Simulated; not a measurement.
**Hf2NCl2 MXene monolayer in a perpendicular field**

Aim: how the Hf2NCl2 MXene monolayer screens a field along its normal, and what the field does to its bands. A positive field points along +c.

Main program and level: unnamed code; plane-wave DFT, PBE-D3(BJ), built-in PAW.

Report form: the programs' logs are mostly left out.

### 1. Set-up

The cell holds 5 atoms: 2 Cl, 2 Hf and 1 N. Cell: a = 3.217 Å, b = 3.217 Å, c = 43.363 Å, α = 90.0°, β = 90.0°, γ = 120.0°. Vacuum lies along c.

Structure file:

```cif
data_structure
_symmetry_space_group_name_H-M 'P 1'
_symmetry_Int_Tables_number 1
_cell_length_a 3.2175
_cell_length_b 3.2175
_cell_length_c 43.3630
_cell_angle_alpha 90.000
_cell_angle_beta 90.000
_cell_angle_gamma 120.000
_cell_volume 388.77
loop_
_atom_site_label
_atom_site_type_symbol
_atom_site_fract_x
_atom_site_fract_y
_atom_site_fract_z
_atom_site_occupancy
Cl1 Cl 0.33333 0.66667 0.42894 1
Hf2 Hf 0.66667 0.33333 0.47072 1
N3 N 0.00000 0.00000 0.50000 1
Hf4 Hf 0.33333 0.66667 0.52928 1
Cl5 Cl 0.66667 0.33333 0.57106 1
```

### 2. Relaxation

The starting cell is a guess, so the in-plane lattice and the atoms are relaxed first, with the slab cut off from its images along the normal.

input.yaml

```yaml
crystal:
  lattice:
    - [3.2175, 0.0, 0.0]
    - [-1.60875, 2.7864367367, 0.0]
    - [0.0, 0.0, 43.3630311288]
  atoms:
    - { symbol: Cl, position: [0.3333333333, 0.6666666667, 0.4289368044] }
    - { symbol: Hf, position: [0.6666666667, 0.3333333333, 0.4707229927], spin: 1.0 }
    - { symbol: "N", position: [0.0, 0.0, 0.5] }
    - { symbol: Hf, position: [0.3333333333, 0.6666666667, 0.5292770073], spin: 1.0 }
    - { symbol: Cl, position: [0.6666666667, 0.3333333333, 0.5710631956] }
  periodic: [true, true, false]
magnetization:
  spin_polarized: true
kpoints:
  mp_grid: { grid: [12, 12, 1] }
hamiltonian:
  xc: pbe
  dispersion: d3bj
scf:
  occupations: { method: fermi_dirac, width: 0.05 }
  convergence: { dr2_threshold: 1.0e-09 }
relax:
  f_tol: 0.004
  max_steps: 90
  cell: {}
output:
  write_potential: true
  write_density: true
  volumetric_format: npy
```

Started as:

```console
> dft run input.yaml --threads 2 --pin off --max-ram 3072MiB --backend cpu --events-out ev --progress --plain --runs-dir out
```

Wall time 11 min (2 threads of Intel Xeon at 2.50GHz (Skylake/Cascade Lake), shared host); peak memory 1.1 GiB; 18 min of CPU time.

Relaxation path:

```tsv
step	energy less that of the first step (eV)	largest force component (eV/Å)	volume (Å³)
1	0.0000	1.3190	388.77
2	-0.2003	1.0319	421.47
3	-0.2333	0.2014	422.18
4	-0.2375	0.0642	427.71
5	-0.2383	0.0044	426.76
6	-0.2383	0.0003	426.85
7*	-0.2512	0.0050	426.85
8	-0.2511	0.0007	427.63
9*	-0.2513	0.0008	427.63
```

Relaxation steps marked * repeat the geometry before them on a plane-wave basis chosen anew for their cell, so energy and pressure can jump there.

Forces are held to the 12 operations that the run works with; a distortion that breaks them can't arise in this run.

```tsv
cell as run	before	after	change
a (Å)	3.217	3.374	+4.9 %
b (Å)	3.217	3.374	+4.9 %
```

The atoms that moved most (Å, along periodic axes as changes of fractional coordinates times the final cell, across vacuum about the mean position):

```tsv
atom	dx	dy	dz	length
Cl5	0.000	0.000	-0.201	0.201
Cl1	0.000	0.000	0.201	0.201
Hf2	0.000	0.000	0.159	0.159
Hf4	0.000	0.000	-0.159	0.159
```

The relaxed structure:

```cif
data_structure
_symmetry_space_group_name_H-M 'P 1'
_symmetry_Int_Tables_number 1
_cell_length_a 3.3745
_cell_length_b 3.3745
_cell_length_c 43.3630
_cell_angle_alpha 90.000
_cell_angle_beta 90.000
_cell_angle_gamma 120.000
_cell_volume 427.63
loop_
_atom_site_label
_atom_site_type_symbol
_atom_site_fract_x
_atom_site_fract_y
_atom_site_fract_z
_atom_site_occupancy
Cl1 Cl 0.33333 0.66667 0.43358 1
Hf2 Hf 0.66667 0.33333 0.47439 1
N3 N 0.00000 0.00000 0.50000 1
Hf4 Hf 0.33333 0.66667 0.52561 1
Cl5 Cl 0.66667 0.33333 0.56642 1
```

This step gave:

| Item | Value |
| --- | --- |
| energy at zero smearing | -33994.8229 eV |

The lattice constant a goes from 3.217 to 3.374 Å.

### 3. Single point, field 0, start network

A sawtooth potential applies the field, turning back in the middle of the vacuum. With the dipole correction the typed value is the field outside the slab. The induced dipole is small, so the SCF threshold is tight.

The cell differs from the one that the last finished run ended in (c 43.363 → 23.760 Å).

input.yaml

```yaml
crystal:
  lattice:
    - [3.3744907725, 0.0, 0.0]
    - [-1.6872453862, 2.9223947338, 0.0]
    - [0.0, 0.0, 23.7603842355]
  atoms:
    - { symbol: Cl, position: [0.3333333333, 0.6666666667, 0.3787817533] }
    - { symbol: Hf, position: [0.6666666667, 0.3333333333, 0.4532647511] }
    - { symbol: "N", position: [0.0, 0.0, 0.5] }
    - { symbol: Hf, position: [0.3333333333, 0.6666666667, 0.5467352489] }
    - { symbol: Cl, position: [0.6666666667, 0.3333333333, 0.6212182467] }
kpoints:
  mp_grid: { grid: [18, 18, 1] }
  band_path:
    path: [[0, 0, 0], [0.5, 0, 0], [0.33333333, 0.33333333, 0], [0, 0, 0]]
    npoints: 16
hamiltonian:
  xc: pbe
  dispersion: d3bj
scf:
  occupations: { method: fermi_dirac, width: 0.02585 }
  convergence: { dr2_threshold: 1.0e-10 }
efield:
  axis: 3
  dipole_correction: true
  ramp_position: 0.97
  ramp_width: 0.06
  amplitude: 0
output:
  dos: { projected: true, e_range: [-6, 5] }
  write_potential: true
  write_density: true
  volumetric_format: npy
  elf: true
```

It took 63 s on 2 threads; peak memory 0.73 GiB; 2.1 min of CPU time.

Numbers from this step:

```yaml
energy_at_zero_smearing: -33994.8336 eV
work_function_upper_face: 3.423 eV
dipole_along_the_normal: 5.04e-8 e·Å
```

Running mean over a fixed 2.5 Å (it still follows the layers) of the planar mean; the ramp of the sawtooth is left out. Table of electron's electrostatic potential energy less the Fermi level by z:

```tsv
z (Å)	electron's electrostatic potential energy less the Fermi level (eV)
3.0	3.42
3.5	3.42
4.0	3.42
4.5	3.42
5.0	3.42
5.5	3.42
6.0	3.41
6.5	3.34
7.0	2.99
7.5	1.43
8.0	-1.04
8.5	-3.07
9.0	-5.14
9.5	-7.96
10.0	-9.66
10.5	-10.1
11.0	-10.8
11.5	-11.7
12.0	-11.9
12.5	-11.4
13.0	-10.4
13.5	-9.91
14.0	-9.08
14.5	-6.60
15.0	-4.00
15.5	-2.19
16.0	0.167
16.5	2.38
17.0	3.23
17.5	3.39
18.0	3.42
18.5	3.42
19.0	3.42
19.5	3.42
20.0	3.42
20.5	3.42
```

The density of states has structure finer than the step of the table below, so its rows give means over 0.25 eV, whole bins alone (the curve runs from -6 to 1.99 eV). Peaks (eV: height): -5.530: 11.7, -5.390: 24.7, 1.800: 6.13.

Table of density of states by energy, zero at the Fermi level; means over each step:

```tsv
energy (eV)	density of states (states/eV a cell)
-5.75	6.15
-5.50	10.6
-5.25	6.36
-5.00	4.40
-4.75	1.74
-4.50	0.754
-4.25	0.275
-4.00	0
-3.75	0
-3.50	0
-3.25	0
-3.00	0.159
-2.75	0.814
-2.50	0.912
-2.25	1.01
-2.00	1.21
-1.75	1.55
-1.50	0.935
-1.25	0.619
-1.00	0.468
-0.75	0.279
-0.50	1.66
-0.25	1.59
0.00	1.17
0.25	0.982
0.50	1.69
0.75	1.43
1.00	1.57
1.25	2.13
1.50	2.61
1.75	4.36
```

Projected DOS per atom over height of the atomic layer and energy from the Fermi level. Layers: Cl Hf N Hf Cl from below.

Ten even steps from '0' (0.00 states/eV) to '9' (3.30 states/eV), each cell a mean:
```
05150
02020
01010
01010
01010
01010
02020
00000
00000
01010
01010
01010
01010
00000
00000
00000
00000
00000
20002
40204
72927
41514
```
Columns: height of the atomic layer (Å) from 9 to 14.8 (not evenly spaced); rows upwards: energy from the Fermi level (eV) from -5.96 to 1.96.

The electronic bands at the labelled points (eV, zero at the Fermi level):

```tsv
point	band 32	band 33	band 34	band 35	band 36	band 37	band 38	band 39
Γ	-4.79	-4.24	-4.24	-0.68	-0.68	0.55	0.80	0.93
halfway	-5.20	-5.14	-4.77	-2.11	0.45	0.53	1.64	1.95
M	-5.40	-5.36	-4.90	-2.96	1.51	2.07	2.29	2.54
halfway	-5.77	-5.69	-5.37	-2.01	0.99	1.09	2.22	3.25
K	-5.93	-5.93	-5.39	-0.20	-0.20	-0.02	2.44	3.22
halfway	-5.43	-5.40	-5.20	-1.73	-0.56	1.69	1.81	2.02
Γ	-4.79	-4.24	-4.24	-0.68	-0.68	0.55	0.80	0.93
```

Valence density in the ca plane at fractional y = 0.333, with atoms of Hf and Cl within 0.2 Å of it. It is the smooth field of the valence electrons, not physical close to the nuclei.

Ten steps, logarithmic in the rise over the least value, from '0' (0 e/Å³) to '9' (28 e/Å³), each cell a mean:
```
00000000000000001112443111111123321000000000
00000000000000000025886311101234432000000000
00000000000000000037998411001233242100000000
00000000000000000036997411001233342100000000
00000000000000000114664211111133331000000000
00000000000000011111222111111112210000000000
00000000000000112111111122221100000000000000
00000000000000122211011222222100000000000000
00000000000000111111111111221111100000000000
```
Columns run along c (16.0 Å, from fractional 0.14 to 0.81 of the cell), rows up along a (3.4 Å). Atoms in or near the plane, at fractional coordinates: Hf at (0.45, 0.67), Cl at (0.62, 0.67).

ELF in the ca plane at fractional y = 0.333, with atoms of Hf and Cl within 0.2 Å of it. It is the smooth field of the valence electrons, not physical close to the nuclei.

Ten even steps from '0' (0.00) to '9' (0.89), each cell a mean:
```
00000000000002345312553233111489998631000000
00000000000000011126997323313798899852000000
00000000000000000048999523324885599852000000
00000000000000001037998423324887699852000000
00000000000001233214775223212699999741000000
00000000000013567521222232111268876410000000
00000000000135788742123542222123321000000000
00000000000136888852124652232111100000000000
00000000000025788731112442111136653200000000
```
Columns run along c (16.0 Å, from fractional 0.14 to 0.81 of the cell), rows up along a (3.4 Å). Atoms in or near the plane, at fractional coordinates: Hf at (0.45, 0.67), Cl at (0.62, 0.67).

Electrostatic potential energy in the ca plane at fractional y = 0.333, with atoms of Hf and Cl within 0.2 Å of it. With pseudopotentials it is smooth inside the atoms' cores, unlike the true potential.

Values in eV, 5 rows by 16 columns, each cell a mean:
```
  7   7   7   7   7   5  -2 -27 -11   1  -1 -20  -3   7   7   7
  7   7   7   7   7   6  -8 -36 -22   3  -2 -37 -15   7   7   7
  7   7   7   7   7   5  -3 -27 -12   1  -1 -21  -3   7   7   7
  7   7   7   7   6   2   1  -1   0  -6  -5   3   6   7   7   7
  7   7   7   7   6   2   1  -1   1  -6  -5   3   6   7   7   7
```
Columns run along c (16.0 Å, from fractional 0.14 to 0.81 of the cell; values clipped at the 3rd and 97th percentile), rows up along a (3.4 Å). Atoms in or near the plane, at fractional coordinates: Hf at (0.45, 0.67), Cl at (0.62, 0.67).

The work function of the upper face is 3.42 eV.

### 4. Atoms held, field 0.1 V/Å

Changes to input.yaml since step 3:

```diff
@@ -25,7 +25,6 @@
   dipole_correction: true
-  ramp_position: 0.97
-  ramp_width: 0.06
-  amplitude: 0
+  ramp_position: 0.9461
+  ramp_width: 0.1077
+  amplitude: 0.1
 output:
-  dos: { projected: true, e_range: [-6, 5] }
   write_potential: true
@@ -33,2 +32 @@
   volumetric_format: npy
-  elf: true
```

It took 69 s on 2 threads; peak memory 0.7 GiB.

The dipole is 0.0385 e·Å.

### 5. Atoms held, field -0.1 V/Å

Changes to input.yaml since step 4:

```diff
@@ -27,3 +27,3 @@
   ramp_width: 0.1077
-  amplitude: 0.1
+  amplitude: -0.1
 output:
```

Elapsed: 73 s, on 2 threads; peak memory 0.71 GiB.

The dipole is -0.0385 e·Å.

### 6. Response, atoms held

This step: plane-wave DFT, PBE-D3(BJ), built-in PAW; response to a field along the normal, atoms held.

The dipoles give the slope, and the difference of two potentials shows where the field is screened.

Numbers from this step:

```
equivalent conductor thickness p/(ε₀AE) : 7.067 Å
distance between the outer atoms        : 5.760 Å
```

Dipole of the cell against applied field:

```tsv
applied field (V/Å)	dipole of the cell (e·Å)
-0.1000	-0.0385
0.0000	5.0e-8
0.1000	0.0385
```

Local field over the applied field, running mean. From the potentials at -0.1 and 0.1 V/Å; running mean over 2.5 Å. Local field over applied field against z:

```tsv
z (Å)	local field over applied field
5	0.998
6	0.983
7	0.867
8	0.557
9	0.258
10	0.117
11	0.0635
12	0.0201
13	0.0763
14	0.137
15	0.316
16	0.639
17	0.914
18	0.990
19	0.999
```

Electrons, planar mean, per unit field. Table of induced electron density by z:

```tsv
z (Å)	induced electron density (e/Å³ per V/Å)
4.01	6.5e-7
4.46	1.8e-6
4.90	5.2e-6
5.35	1.5e-5
5.64	3.1e-5
6.09	8.8e-5
6.53	2.4e-4
6.98	6.5e-4
7.43	0.00159
7.87	0.00316
8.32	0.00352
8.76	0.00162
9.06	7.3e-4
9.50	-4.1e-4
9.95	-7.6e-4
10.40	8.6e-4
10.84	0.00131
11.29	3.6e-4
11.73	7.6e-5
12.03	-7.6e-5
12.47	-3.6e-4
12.92	-0.00131
13.37	-8.6e-4
13.81	7.6e-4
14.26	4.1e-4
14.70	-7.3e-4
15.00	-0.00162
15.44	-0.00352
15.89	-0.00316
16.34	-0.00159
16.78	-6.5e-4
17.23	-2.4e-4
17.67	-8.8e-5
18.12	-3.1e-5
18.41	-1.5e-5
18.86	-5.2e-6
19.31	-1.8e-6
19.75	-6.5e-7
```

By hand: between -0.1 and 0.1 V/Å the dipole changes by 0.07703 e·Å, a slope of 0.3851 e·Å²/V. A perfect conductor of thickness t has p = ε₀AEt, so t = 180.95 × 0.3851 / 9.862 = 7.07 Å (e/ε₀ = 180.95 V·Å, A in Å²).

The induced dipole is that of a conductor 7.07 Å thick.

### 7. Summary of results

| Property | Result |
| --- | --- |
| gap without field | none |
| work function, upper face | 3.42 eV |
| equivalent conductor thickness, atoms held | 7.07 Å |

**Reading.** The induced dipole equals that of a perfect conductor 7.07 Å thick, while the outer atoms lie 5.76 Å apart. There is no gap over 0.03 eV, with or without the field. The first relaxation ran with spin and lost its moment, and the later runs have none; other magnetic states were not tried. Spin-orbit coupling is left out, which matters for the bands of elements this heavy. The MXene's terminations sit over the metal atoms of its far layer; the site over carbon or nitrogen, which some compounds prefer, was not run.

[Logs are printed without paths, hosts, clocks, repeated set-up lines and the standing remarks that a program may print on its own settings, such as how far it seeks lower states.]

[Hosts, paths, dates, database ids (printed as entryN), source tags and the programs' standing remarks are cut or masked in the printed files.]

[Maps of the electrostatic potential energy from the program leave out the sawtooth potential of an applied field or a dipole correction, so their vacuum need not be flat; planar profiles and work functions include it.]

[The density of states shown here was stored with 400 of the rows of the run's finer table, so its peaks can read low, often by over a quarter, or be missed, and its means over a window can be off by a tenth or more.]
